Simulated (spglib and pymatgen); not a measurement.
# SrRh$_{2}$: a form to analyse

This cell was written in a non-standard basis with a shifted origin.

```
SrRh2
1.0
    1.26170     4.91258     1.98755
   -1.52476    -5.62954     7.41691
    1.76037    -2.31561     4.60595
Rh Sr
4 2
Direct
  0.42333   0.30265   0.64436
  0.42333   0.80265   0.64436
  0.42333   0.80265   0.14436
  0.92333   0.30265   0.64436
  0.04833   0.05265   0.51936
  0.79833   0.55265   0.76936
```

### Question
Reduce this cell to its standard setting and name the space group.

### Answer
Cubic, point group m-3m, Pearson symbol cF24, cubic Laves (MgCu2 type) structure; the primitive cell holds 6 atoms. Sites, in one of the equivalent choices of origin:

Space group Fd-3m, origin choice 1 (No. 227); a = b = c = 7.704 Å, α = β = γ = 90.00°

```tsv
atom	site	symmetry	x	y	z
Sr	8a	-43m	0.0000	0.0000	0.0000
Rh	16d	.-3m	0.6250	0.6250	0.6250
```

Coordinates from mp-1328 of the Materials Project (computed, not measured). By spglib and pymatgen, symprec 0.01 Å.
